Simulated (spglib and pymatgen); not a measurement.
**SrZrSe3 structure problem**

```cif
data_Se12Sr4Zr4
_chemical_formula_sum 'Sr4 Zr4 Se12'
_space_group_name_H-M_alt 'Pnma'
_space_group_IT_number 62
_space_group_name_Hall '-P 2ac 2n'
_cell_length_a 9.06305
_cell_length_b 3.99299
_cell_length_c 14.65584
_cell_angle_alpha 90.000
_cell_angle_beta 90.000
_cell_angle_gamma 90.000
loop_
_atom_site_label
_atom_site_type_symbol
_atom_site_symmetry_multiplicity
_atom_site_Wyckoff_symbol
_atom_site_fract_x
_atom_site_fract_y
_atom_site_fract_z
_atom_site_occupancy
Sr1 Sr 4 c 0.05960 0.75000 0.17846 1
Zr1 Zr 4 c 0.16969 0.25000 0.44261 1
Se1 Se 4 c 0.01939 0.25000 0.60775 1
Se2 Se 4 c 0.16077 0.25000 0.01330 1
Se3 Se 4 c 0.28969 0.25000 0.28103 1
```

Question: List the strongest reflections for Ag Kα radiation (λ = 0.560885 Å).

Answer: Simulated powder pattern, Ag Kα, λ = 0.560885 Å (kinematic, ideal powder, no thermal factors, no anomalous dispersion; the 30 strongest lines at most, above 1 %, up to 2θ = 30°):

```csv
2θ (°),d (Å),I/Imax (%),hkl
5.64,5.698,8.7,(102)
9.07,3.546,8.4,(111)
9.68,3.322,14,(203)
10.97,2.935,100,(211)
11.00,2.926,29,(113)
11.30,2.849,36,(204)
11.53,2.793,16,(302)
11.54,2.789,49,(105)
11.61,2.773,96,(212)
12.45,2.587,9.0,(114)
13.63,2.363,43,(015)
15.68,2.055,20,(403)
15.88,2.031,9.3,(116)
16.02,2.013,29,(314)
16.15,1.996,41,(020)
16.95,1.903,12,(412)
16.97,1.901,12,(207)
17.65,1.828,15,(413)+(220)
17.76,1.817,28,(117)
19.75,1.635,16,(224)+(415)
19.90,1.623,22,(125)
21.07,1.534,8.1,(416)
22.56,1.433,17,(309)
22.59,1.432,14,(423)
23.51,1.377,9.3,(227)
23.80,1.360,11,(1 1 10)
25.47,1.272,9.4,(231)
25.76,1.258,10,(232)
27.71,1.171,8.4,(617)
27.87,1.164,17,(329)
```

Structure: Materials Project mp-541570, relaxed with DFT. Worked out with spglib and pymatgen to 0.01 Å.
